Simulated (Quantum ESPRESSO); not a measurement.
# How field gradients follow strain in K2NaYBr6 (Fm-3m)

```
K2NaYBr6
1.0
    0.00000     5.67577     5.67577
    5.67577     0.00000     5.67577
    5.67577     5.67577     0.00000
K Na Y Br
2 1 1 6
Cartesian
  8.51365   8.51365   8.51365
  2.83788   2.83788   2.83788
  5.67577   5.67577   5.67577
  0.00000   0.00000   0.00000
  2.78714   5.67577   5.67577
  8.56439   5.67577   5.67577
  5.67577   2.78714   5.67577
  5.67577   8.56439   5.67577
  5.67577   5.67577   2.78714
  5.67577   5.67577   8.56439
```
The cell comes from the Materials Project (a computed structure). It is K2NaYBr6 in Fm-3m; whether this form has been observed was not checked. Stability against distortions was not tested. The run has no spin polarisation.

Isotropic strain: all lattice vectors are scaled together, so the volume changes by about three times as much; fractional positions kept.

Method: field gradients by PBE PAW (JTH datasets; density from pw.x of a modified build of Quantum ESPRESSO, gradients reconstructed from it by a script), 30 Ha, k-mesh 4×4×4 through Γ. Values are those of the named site's first atom. Cores are frozen. Against all-electron runs on small test molecules, this scheme's |Vzz| missed by +10 % on K, −5 % on Br. Na, Y had no test against all-electron runs.

Unchanged cell: Vzz Br (a.u.) = 0.890.

**Question.** How do these values move along the path (lattice scale factor: 0.98, 1.02)?

**Answer.** 
| lattice scale factor | Vzz Br (a.u.) |
|---|---|
| 0.98 | 0.695 |
| 1 | 0.890 |
| 1.02 | 1.071 |
